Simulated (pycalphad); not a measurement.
Computed with pycalphad from the COST 507 light-alloy database (1999), at 1 atm. No gas phase is included, though pure Zn would boil below 1177 °C. The data set is of 1999 and partly superseded. Diffusion is slow at the low end, where real alloys seldom reach equilibrium.

Al-70.8Zn (at.%): equilibrium cooling sequence

```
T (°C)  phases above    phases below
------  ------------  --------------
456.6         liquid    fcc + liquid
380.8   fcc + liquid  fcc + hcp (Zn)
```

Changes were sought between steps of 50 K, so a narrower field can be missed.
